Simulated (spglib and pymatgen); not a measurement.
Total pair distribution g(r) of the ideal crystal, all pairs weighted alike, broadened by a Gaussian of σ = 0.08 Å:

(r (Å), g(r)): (2.2, 0.00); (2.3, 0.01); (2.4, 0.28); (2.5, 1.36); (2.6, 2.82); (2.7, 4.85); (2.8, 3.54); (2.9, 0.76); (3.0, 0.10); (3.1, 0.50); (3.2, 0.88); (3.3, 0.52); (3.4, 1.18); (3.5, 2.26); (3.6, 2.46); (3.7, 0.99); (3.8, 0.09); (3.9, 0.00); (4.0, 0.00); (4.1, 0.00); (4.2, 0.00); (4.3, 0.09); (4.4, 0.87); (4.5, 2.65); (4.6, 2.12); (4.7, 0.42); (4.8, 0.28); (4.9, 1.12); (5.0, 2.26); (5.1, 2.17); (5.2, 1.18); (5.3, 0.36); (5.4, 0.04); (5.5, 0.03); (5.6, 0.44); (5.7, 1.82); (5.8, 2.30); (5.9, 1.11); (6.0, 1.09)

Question: Which structure gives this pair distribution?
A) Zr6P2O, C2/m (No. 12), a = 10.8161 Å, b = 3.5321 Å, c = 8.3780 Å, α = γ = 90.00°, β = 91.96°
B) Zr2P3S, P4mm (No. 99), a = b = 3.6046 Å, c = 7.8451 Å, α = β = γ = 90.00°
C) HfZrS6, Pm (No. 6), a = 5.1556 Å, b = 3.6255 Å, c = 9.2042 Å, α = γ = 90.00°, β = 96.82°
D) ZrP2S7, Fddd, origin choice 1 (No. 70), a = 8.9602 Å, b = 15.0121 Å, c = 29.9649 Å, α = β = γ = 90.00°

Answer: B, Zr2P3S, P4mm (No. 99), a = b = 3.6046 Å, c = 7.8451 Å, α = β = γ = 90.00°

Other candidates: ZrP2S7, DFT-relaxed, Materials Project mp-31014; Zr6P2O, DFT-relaxed, Materials Project mp-1215342; HfZrS6, DFT-relaxed, Materials Project mp-1224121.

Structure: Materials Project mp-1215423, relaxed with DFT. By spglib and pymatgen, symprec 0.01 Å.
